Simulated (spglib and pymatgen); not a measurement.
Simulated powder pattern, Fe Kα, λ = 1.93735 Å (kinematic, ideal powder, no thermal factors, no anomalous dispersion; the 14 strongest lines at most, above 1 %, up to 2θ = 90°):

```json
[
 {"2θ (°)": "29.30", "I/Imax (%)": "11"},
 {"2θ (°)": "29.39", "I/Imax (%)": "4.4"},
 {"2θ (°)": "32.87", "I/Imax (%)": "4.5"},
 {"2θ (°)": "41.54", "I/Imax (%)": "25"},
 {"2θ (°)": "41.98", "I/Imax (%)": "100"},
 {"2θ (°)": "42.28", "I/Imax (%)": "23"},
 {"2θ (°)": "51.70", "I/Imax (%)": "4.6"},
 {"2θ (°)": "60.77", "I/Imax (%)": "42"},
 {"2θ (°)": "60.98", "I/Imax (%)": "23"},
 {"2θ (°)": "70.32", "I/Imax (%)": "5.2"},
 {"2θ (°)": "76.10", "I/Imax (%)": "15"},
 {"2θ (°)": "76.49", "I/Imax (%)": "11"},
 {"2θ (°)": "77.00", "I/Imax (%)": "11"},
 {"2θ (°)": "77.11", "I/Imax (%)": "25"}
]
```

Q: To which candidate does the pattern belong?
(A) LaTiO3, Pm-3m (No. 221), a = b = c = 3.9589 Å, α = β = γ = 90.00°
(B) CaTiO3, Pnma (No. 62), a = 5.4628 Å, b = 7.6364 Å, c = 5.3720 Å, α = β = γ = 90.00°
(C) TiCdO3, Pmc2₁ (No. 26), a = 7.6922 Å, b = 5.4008 Å, c = 5.5230 Å, α = β = γ = 90.00°
(D) Ca2V2O7, P-1 (No. 2), a = 6.6774 Å, b = 6.9598 Å, c = 7.0358 Å, α = 85.82°, β = 63.85°, γ = 82.72°

A: B, CaTiO3, Pnma (No. 62), a = 5.4628 Å, b = 7.6364 Å, c = 5.3720 Å, α = β = γ = 90.00°

Other candidates: TiCdO3, DFT-relaxed, Materials Project mp-20940; Ca2V2O7, DFT-relaxed, Materials Project mp-27614; LaTiO3, DFT-relaxed, Materials Project mp-8020.

Coordinates from mp-4019 of the Materials Project (computed, not measured). Worked out with spglib and pymatgen to 0.01 Å.
